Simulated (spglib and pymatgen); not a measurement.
An unreduced description of a crystal follows.

```cif
data_Co3MnO8
_chemical_formula_sum 'Co3 Mn1 O8'
_space_group_name_H-M_alt 'P 1'
_space_group_IT_number 1
_cell_length_a 5.72166
_cell_length_b 5.75217
_cell_length_c 8.11325
_cell_angle_alpha 44.848
_cell_angle_beta 90.000
_cell_angle_gamma 60.175
loop_
_space_group_symop_operation_xyz
  'x, y, z'
loop_
_atom_site_label
_atom_site_type_symbol
_atom_site_fract_x
_atom_site_fract_y
_atom_site_fract_z
_atom_site_occupancy
Co1 Co 0.04218 0.82489 0.12411 1
Co2 Co 0.54218 0.32489 0.62411 1
Co3 Co 0.04218 0.32489 0.62411 1
Mn1 Mn 0.54218 0.82489 0.12411 1
O1 O 0.01548 0.38780 0.36076 1
O2 O 0.57839 0.26198 0.88746 1
O3 O 0.50597 0.89731 0.85125 1
O4 O 0.00766 0.89393 0.85685 1
O5 O 0.07670 0.75585 0.39137 1
O6 O 0.57839 0.75247 0.39697 1
O7 O 0.06888 0.26198 0.88746 1
O8 O 0.50597 0.38780 0.36076 1
```

Problem. Reduce this cell to its standard setting and name the space group.

Solution. Trigonal, point group -3m, Pearson symbol hR12; the primitive cell holds 12 atoms. Sites, in one of the equivalent choices of origin:

Space group R-3m, hexagonal axes (No. 166); a = 5.7217 Å, b = 5.7217 Å, c = 14.1271 Å, α = 90.00°, β = 90.00°, γ = 120.00°

| atom | site | symmetry | x | y | z |
|---|---|---|---|---|---|
| Mn | 3a | -3m | 0.0000 | 0.0000 | 0.0000 |
| Co | 9e | .2/m | 0.0000 | 0.5000 | 0.0000 |
| O | 18h | .m | 0.1698 | 0.3397 | 0.0668 |
| O | 6c | 3m | 0.0000 | 0.0000 | 0.2673 |

Coordinates from mp-773602 of the Materials Project (computed, not measured). (spglib and pymatgen; tolerance 0.01 Å.)
